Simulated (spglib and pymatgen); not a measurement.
Cs2SnH6O12 in P-3

Space group P-3 (No. 147); a = b = 7.8626 Å, c = 5.0996 Å, α = β = 90.00°, γ = 120.00°

```tsv
atom	site	symmetry	x	y	z
Cs	2d	3..	0.3333	0.6667	0.3789
Sn	1b	-3..	0.0000	0.0000	0.5000
H	6g	1	0.2842	0.0123	0.0001
O	6g	1	0.2583	0.1741	0.2709
O	6g	1	0.3495	0.0609	0.1785
```

Task: Expand the sites to the full conventional cell.

Result: 21 atoms, in fractional coordinates:

| atom | x | y | z |
|---|---|---|---|
| Cs | 0.3333 | 0.6667 | 0.3789 |
| Cs | 0.6667 | 0.3333 | 0.6211 |
| Sn | 0.0000 | 0.0000 | 0.5000 |
| H | 0.0123 | 0.7281 | 0.0000 |
| H | 0.2719 | 0.2842 | 0.0000 |
| H | 0.2842 | 0.0123 | 0.0000 |
| H | 0.7158 | 0.9877 | 0.0000 |
| H | 0.7281 | 0.7158 | 0.0000 |
| H | 0.9877 | 0.2719 | 0.0000 |
| O | 0.0842 | 0.2583 | 0.7291 |
| O | 0.1741 | 0.9158 | 0.7291 |
| O | 0.2583 | 0.1741 | 0.2709 |
| O | 0.7417 | 0.8259 | 0.7291 |
| O | 0.8259 | 0.0842 | 0.2709 |
| O | 0.9158 | 0.7417 | 0.2709 |
| O | 0.0609 | 0.7114 | 0.8215 |
| O | 0.2886 | 0.3495 | 0.8215 |
| O | 0.3495 | 0.0609 | 0.1785 |
| O | 0.6505 | 0.9391 | 0.8215 |
| O | 0.7114 | 0.6505 | 0.1785 |
| O | 0.9391 | 0.2886 | 0.1785 |

Structure: Materials Project mp-1193049, relaxed with DFT. (spglib and pymatgen; tolerance 0.01 Å.)
